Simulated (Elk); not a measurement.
## Worked example: self-consistent single point of LiCl (I4mm, 2 atoms in the cell) in Elk

Method: Elk with PBEsol, all-electron FP-LAPW, Elk's shipped species files, APW+lo basis with extra local orbitals.

The input file:

```
tasks
  0

xctype
  22

rgkmax
  7.5

gmaxvr
  14.0

nxlo
  2

lorbcnd
  .true.

lmaxi
  3

stype
  3

swidth
  0.00183747

scale
  6.888868921

avec
    0.0000000000    0.7071067812    0.7071067812
    0.7071067812    0.0000000000    0.7071067812
    0.7071067812    0.7071067812    0.0000000000

sppath
  'species/'

atoms
  2   : nspecies
  'Li.in'   : spfname
  1   : natoms; atposl, bfcmt below
  0.0096990000  0.0096990000  -0.0096990000    0.0 0.0 0.0
  'Cl.in'   : spfname
  1   : natoms; atposl, bfcmt below
  0.5000000000  0.5000000000  0.5000000000    0.0 0.0 0.0

ngridk
  4 4 4
```

The program printed (abridged):

```
│ Elk code version 10.2.4 │

All units are atomic (Hartree, Bohr, etc.)

│ Ground-state run starting from atomic densities │

Lattice vectors :
   0.000000000       4.871165929       4.871165929
   4.871165929       0.000000000       4.871165929
   4.871165929       4.871165929       0.000000000

Unit cell volume      :    231.1685590
Brillouin zone volume :    1.073027467

Muffin-tin inner radius fraction :   0.1000000000E-01

Nuclei treated as point charges

Species :    1 (Li)
 parameters loaded from : Li.in
 name : lithium
 nuclear charge    :   -3.000000000
 electronic charge :    3.000000000
 atomic mass :    12652.66897
 muffin-tin radius :    1.800000000
 number of radial points in muffin-tin :    297
 atomic positions (lattice), magnetic fields (Cartesian) :
   1 :   0.00000000  0.00000000  0.00000000    0.00000000  0.00000000  0.00000000

Species :    2 (Cl)
 parameters loaded from : Cl.in
 name : chlorine
 nuclear charge    :   -17.00000000
 electronic charge :    17.00000000
 atomic mass :    64626.86545
 muffin-tin radius :    2.200000000
 number of radial points in muffin-tin :    397
 atomic positions (lattice), magnetic fields (Cartesian) :
   1 :   0.49030100  0.49030100  0.50969900    0.00000000  0.00000000  0.00000000

Total number of atoms per unit cell :    2

Spin treatment :
 spin-unpolarised

Number of Bravais lattice symmetries :   48
Number of crystal symmetries         :    8
Crystal has no inversion symmetry
Complex Hermitian eigensolver will be used

k-point grid :      4     4     4
k-point offset :    0.000000000       0.000000000       0.000000000
k-point set is reduced with full crystal symmetry group
Total number of k-points :       18

Muffin-tin radius times maximum |G+k| :    7.500000000
 using average radius
Maximum |G+k| for APW functions       :    3.750000000
Maximum (1/2)|G+k|²                   :    7.031250000
Maximum |G| for potential and density :    14.00000000
 potential will be trimmed for |G| > 2 gkmax
Constant for pseudocharge density :    8
Radial integration step length :    4

G-vector grid sizes :     32    32    32
Number of G-vectors :    10777

Maximum angular momentum used for
 APW functions                      :    8
 outer part of muffin-tin           :    6
 inner part of muffin-tin           :    3

Total nuclear charge    :   -20.00000000
Total core charge       :    10.00000000
Total valence charge    :    10.00000000
Total excess charge     :    0.000000000
Total electronic charge :    20.00000000

Effective Wigner radius, rₛ :    1.402609320

Number of empty states         :    8
Total number of valence states :   13
Total number of core states    :   10

Conduction state local-orbitals added automatically
Total number of local-orbitals :  132

Exchange-correlation functional :     22     0     0
 PBEsol, Phys. Rev. Lett. 100, 136406 (2008)
 gradient requirement :    1
 generalised gradient approximation (GGA)

Smearing type :    3
 Fermi-Dirac
Smearing width :   0.1837470000E-02
Effective electronic temperature (K) :    580.2271348

Mixing type :    3
 Broyden mixing, J. Phys. A: Math. Gen. 17, L317 (1984)

Kohn-Sham potential initialised from atomic data

│ Self-consistent loop started │
│ Loop number : 1 │
 total energy                :     -470.849517919
│ Loop number : 2 │
 total energy                :     -470.821052940
RMS change in Kohn-Sham potential (target) :    22.05167988     (  0.1000000000E-05)
Absolute change in total energy (target)   :   0.2846497879E-01 (  0.1000000000E-03)
│ Loop number : 3 │
 total energy                :     -469.602212871
RMS change in Kohn-Sham potential (target) :    11.23250915     (  0.1000000000E-05)
Absolute change in total energy (target)   :    1.225956313     (  0.1000000000E-03)
│ Loop number : 4 │
 total energy                :     -468.841439677
RMS change in Kohn-Sham potential (target) :    3.889317498     (  0.1000000000E-05)
Absolute change in total energy (target)   :    1.067262272     (  0.1000000000E-03)
│ Loop number : 5 │
 total energy                :     -468.552918891
RMS change in Kohn-Sham potential (target) :    1.024930393     (  0.1000000000E-05)
Absolute change in total energy (target)   :   0.5553363544     (  0.1000000000E-03)
│ Loop number : 6 │
 total energy                :     -468.469913116
RMS change in Kohn-Sham potential (target) :   0.2167939089     (  0.1000000000E-05)
Absolute change in total energy (target)   :   0.2218398635     (  0.1000000000E-03)
│ Loop number : 7 │
 total energy                :     -468.445514825
RMS change in Kohn-Sham potential (target) :   0.1550308929E-01 (  0.1000000000E-05)
Absolute change in total energy (target)   :   0.7985825707E-01 (  0.1000000000E-03)
│ Loop number : 8 │
 total energy                :     -468.443802695
RMS change in Kohn-Sham potential (target) :   0.7997825603E-02 (  0.1000000000E-05)
Absolute change in total energy (target)   :   0.2167669402E-01 (  0.1000000000E-03)
│ Loop number : 9 │
 total energy                :     -468.441916517
RMS change in Kohn-Sham potential (target) :   0.1411365760E-02 (  0.1000000000E-05)
Absolute change in total energy (target)   :   0.7305351613E-02 (  0.1000000000E-03)
│ Loop number : 10 │
 total energy                :     -468.441728413
RMS change in Kohn-Sham potential (target) :   0.2958690098E-03 (  0.1000000000E-05)
Absolute change in total energy (target)   :   0.2014442201E-02 (  0.1000000000E-03)
│ Loop number : 11 │
 total energy                :     -468.441716053
RMS change in Kohn-Sham potential (target) :   0.3501265832E-04 (  0.1000000000E-05)
Absolute change in total energy (target)   :   0.5159699494E-03 (  0.1000000000E-03)
│ Loop number : 12 │
 total energy                :     -468.441718076
RMS change in Kohn-Sham potential (target) :   0.2460853855E-04 (  0.1000000000E-05)
Absolute change in total energy (target)   :   0.1269696309E-03 (  0.1000000000E-03)
│ Loop number : 13 │
 total energy                :     -468.441715396
RMS change in Kohn-Sham potential (target) :   0.1243943928E-05 (  0.1000000000E-05)
Absolute change in total energy (target)   :   0.3442208248E-04 (  0.1000000000E-03)
│ Loop number : 14 │
 total energy                :     -468.441714310
RMS change in Kohn-Sham potential (target) :   0.5207309111E-06 (  0.1000000000E-05)
Absolute change in total energy (target)   :   0.9691688490E-05 (  0.1000000000E-03)
Convergence targets achieved

│ Loop number : 15 │

Energies :
 Fermi                       :     0.480387910338E-01
 sum of eigenvalues          :     -263.601955853
 electron kinetic            :      470.499903206
 core electron kinetic       :      443.871807204
 Coulomb                     :     -909.582757436
 Coulomb potential           :     -695.812062633
 nuclear-nuclear             :     -66.7287638468
 electron-nuclear            :     -989.895924545
 Hartree                     :      147.041930956
 Madelung                    :     -561.676726119
 xc potential                :     -38.2897964258
 exchange                    :     -28.5014998442
 correlation                 :    -0.857359955848
 electron entropic           :    -0.419703096003E-11
 total energy                :     -468.441714030

Density of states at Fermi energy :   0.5442322754E-07
 (states/Hartree/unit cell)

Estimated indirect band gap :   0.2182165777
 from k-point      1 to k-point      1
Estimated direct band gap   :   0.2182165777
 at k-point      1

Charges :
 core                        :    10.00000000
 valence                     :    10.00000000
 interstitial                :    2.220731628
 muffin-tins (core leakage)
  species :    1 (Li)
   atom    1                 :    2.102604961     (   0.000000000    )
  species :    2 (Cl)
   atom    1                 :    15.67666341     (  0.1559053491E-04)
 total in muffin-tins        :    17.77926837
 total calculated charge     :    19.99950239
 total charge                :    20.00000000
 error                       :   0.4976127340E-03

│ Self-consistent loop stopped │
```

The run converged in 15 iterations. The count includes the last loop, which Elk runs after its targets are met.

The starting cell has typed, rounded lattice constants, without a prior relaxation at this level. Its lattice was rescaled by up to half a per cent. One atom was moved a little off its site on purpose. Values depend on the basis (sphere radii, cutoffs, local orbitals), which need not be converged.
